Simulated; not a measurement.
## Worked sum: formation energy of Sr2CrO4 (I4/mmm) from the elements

This concerns the formation energy of Sr2CrO4 (I4/mmm) from the elements. Reaction: Cr (bcc) + 2 Sr (fcc) + 2 O2 (gas) → Sr2CrO4 (I4/mmm). The sign is products less reactants. The value is per atom of the solid.

Sr2CrO4 (I4/mmm), 7 atoms in the cell; this is a cell whose start was taken from, or built on, an entry of a structure database, and that this text hasn't matched to a measured one; metallic (partly filled levels) with PBE; spin state with PBE: net moment 2.0 μB a cell. Conventional cell: a = b = 3.804 Å, c = 12.707 Å, α = β = γ = 90.00°.

Cr (bcc, Im-3m), 2 atoms in the cell; spin state with PBE: moments up on 1 and down on 1 atoms, net moment 0.0 μB a cell.

The program with PAW potentials; structures come from PBE relaxations, nuclei static, no net charge. The program runs with its default PAW set. Other levels take these structures. The lattices are those relaxed with PBE, so at other levels the solids can be strained, which adds to the spread. A dispersion term (D3(BJ), or D4 for r2SCAN) was computed beside these levels and is taken off wherever the name lacks it. The PAW files were made for PBE and serve at the other functionals too. Space groups of crystals are read within 0.01 Å. The d electrons get no Hubbard U. No search over spin orders was made beyond those shown. Where moments are parallel, another order may lie lower.

Total energies of the cells in eV, at zero smearing width. They compare only within one column; the weights balance every element.

| cell | atoms | weight | PBE | PBEsol |
|---|---|---|---|---|
| Sr2CrO4 (I4/mmm) | 7 | +2 | -12743.70577 | -12585.05872 |
| Cr (bcc) | 2 | −1 | -6755.49618 | -6698.34916 |
| Sr (fcc) | 1 | −4 | -3544.22153 | -3492.20710 |
| O2 (gas) | 2 | −4 | -1129.93688 | -1116.56354 |

PBE: 2 × (-12743.70577) − (-6755.49618) − 4 × (-3544.22153) − 4 × (-1129.93688) = -35.282 eV; dividing by 14 atoms gives -2.52 eV/atom.

PBEsol: 2 × (-12585.05872) − (-6698.34916) − 4 × (-3492.20710) − 4 × (-1116.56354) = -36.686 eV; dividing by 14 atoms gives -2.62 eV/atom.

What follows from the PBE value: A formula unit of Sr2CrO4 has 7 atoms, so it forms with -2.5201 × 7 = -17.641 eV, or -1702.1 kJ/mol at 96.485 kJ/mol per eV.
